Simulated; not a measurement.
## Predicting one run from its neighbours: the energy of slabs against their depth, a (100) slab of SiO2 (cut from a parent of space group no. 136; 12 atoms in the cell)

```yaml
crystal:
  lattice:
    - [4.19254, 0.00000, 0.00000]
    - [0.00000, 2.67801, 0.00000]
    - [0.00000, 0.00000, 21.91549]
  atoms:
    - { symbol: Si, position: [0.00000, 0.00000, 0.45217] }
    - { symbol: Si, position: [0.50000, 0.50000, 0.35652] }
    - { symbol: O, position: [0.30600, 0.00000, 0.31941] }
    - { symbol: O, position: [0.19400, 0.50000, 0.41506] }
    - { symbol: O, position: [0.80600, 0.50000, 0.48928] }
    - { symbol: O, position: [0.69400, 0.00000, 0.39364] }
    - { symbol: Si, position: [0.00000, 0.00000, 0.64348] }
    - { symbol: Si, position: [0.50000, 0.50000, 0.54783] }
    - { symbol: O, position: [0.30600, 0.00000, 0.51071] }
    - { symbol: O, position: [0.19400, 0.50000, 0.60637] }
    - { symbol: O, position: [0.80600, 0.50000, 0.68059] }
    - { symbol: O, position: [0.69400, 0.00000, 0.58494] }
```
(The smallest cell of the table.)

Level of theory: PBE (plane waves, PAW).

Base settings: basis.ecutwfc = 30.9 Ry; kpoints.mp_grid.grid = 5 8 1; hamiltonian.xc = pbe; hamiltonian.pseudopotentials = {kind: paw} (the program's default PAW files); scf.occupations.method = fermi_dirac; scf.occupations.width = 0.0015 Ry.

The starting cell has typed, rounded lattice constants, without a prior relaxation at this level. The slab is cut from that crystal, and its faces are unrelaxed. Its lattice was rescaled by up to half a per cent. Spin polarisation is off, though cut faces can carry moments; a gap of a slab can lie between surface states. Forces in the cell shown exceed 1 eV/Å.

Deep slabs follow E = 2Aγ + N·e, so a straight line through E against N gives the surface energy without a separate bulk run; a round N·e is taken off to keep the numbers short. The area A is 11.228 Å².

| atoms N | E − N·(-591.091 eV) (eV) |
|---|---|
| 12 | 1.7864 |
| 18 | 1.3396 |
| 24 | ? |
| 30 | 0.4444 |
| 36 | -0.0030 |

Q: Fit the line to the 4 rows given and predict the withheld one.

A: Means: x̄ = 24.000, ȳ = 0.89185. Σ(x − x̄)(y − ȳ) = -26.84 and Σ(x − x̄)² = 360.0, so b = -0.07457 and a = ȳ − b·x̄ = 2.6815; γ = a/2A = 1.913 J/m² (unrelaxed) and e = -591.1656 eV per atom. The largest residual of the fitted rows is 0.00036. At x = 24 the line gives 0.8918 eV. The run gave 0.8921 eV, a miss of 0.0003 eV. The table is a window of a longer ladder. The rows were chosen because the form fits them, the withheld one included, so this shows the method and is no test of the form.

Left out of this page: 1 run of the series outside the window shown, repeating another row's setting, or not comparable.

Keys are those of the program.
